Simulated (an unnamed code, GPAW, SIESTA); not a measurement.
## One structure in several programs: SnPt (P1, 4 atoms in the cell)

Self-consistent single point.

```
SnPt
1.0
    4.14407     0.00000     0.00000
   -2.07204     3.58887     0.00000
    0.00000     0.00000     5.47558
Sn Pt
2 2
Cartesian
  2.04303   1.17629   4.07460
 -0.02728   2.43620   1.37612
  0.00713  -0.04605   2.72191
  0.04914   0.02243   0.04074
```

Shared settings, as the unnamed code writes them: kpoints.mp_grid.grid = 5 5 4; scf.occupations.method = fermi_dirac; scf.occupations.width = 0.1 eV. Potentials and cutoffs stand in the table.

```
code                                                                                                                            model  pressure (GPa)  largest force (eV/Å)       cutoff
------  -----------------------------------------------------------------------------------------------------------------------------  --------------  --------------------  -----------
GPAW                                                                            PBEsol, GPAW PAW datasets PBEsol (made by gpaw-setup)           -1.93                 0.879       600 eV
SIESTA  GGA PBEsol, numerical atomic orbitals TZP, PseudoDojo PBEsol standard norm-conserving potentials (rewritten from UPF to PSML)            0.27                 1.042  grid 400 Ry
unnamed                                                                                               PBEsol, PAW files made with PBE           -1.57                 0.890      default
```

Size of the force on each atom (eV/Å): Sizes of forces hide their directions.

```tsv
code	Sn1	Sn2	Pt3	Pt4
GPAW	0.427	0.640	0.745	0.879
SIESTA	0.506	0.772	0.893	1.042
unnamed code	0.433	0.648	0.754	0.890
```

On the unnamed code's run: spin-orbit coupling is off. Spin polarisation is off.

The spread over the programs that give each value: pressure within 2.20 GPa; largest force within 0.163 eV/Å.

SIESTA uses small atom-centred bases, whose incompleteness enters pressures, forces and empty levels differently from a plane-wave cutoff. The unnamed code's pressure is given at a fixed set of plane waves, as the other plane-wave codes print theirs; with its correction for the finite basis it is -1.53 GPa. In the pressure, SIESTA (by 2.02) lies more than 1 GPa from the median of the plane-wave programs. In the force vectors, SIESTA (by 0.159) lies more than 0.08 eV/Å from the median of the plane-wave programs.

The starting cell comes from a database of computed structures (which also holds hypothetical and non-ambient phases and stackings), without a prior relaxation at this level. Its atoms were displaced at random from the sites of space group no. 194.

Left out of this page: Elk (not drawn, or without a comparable value).

Keys are those of the unnamed code.
